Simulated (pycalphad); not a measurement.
Computed with pycalphad from the COST 507 light-alloy database (1999), at 1 atm. The data set is of 1999 and partly superseded. Not assessed as a whole: an extrapolation from subsystems, which can miss ternary compounds. Phase fractions are per mole of atoms.

**Question.** Give the equilibrium state of Mg-2.42Cr-1.35Zn (at.%) at 677 °C.

**Answer.** LIQUID, fraction 0.976, with <0.01 Cr, 1.4 Zn at.%; BCC_A2, fraction 0.024, with 99.99 Cr, <0.01 Zn at.%.

**Question.** Give the equilibrium state of Mg-2.42Cr-1.35Zn (at.%) at 577 °C.

**Answer.** HCP_A3, fraction 0.896, with <0.01 Cr, 0.74 Zn at.%; LIQUID, fraction 0.079, with <0.01 Cr, 8.7 Zn at.%; BCC_A2, fraction 0.024, with 99.99 Cr, <0.01 Zn at.%.

BCC_A2 is bcc; HCP_A3 is hcp.
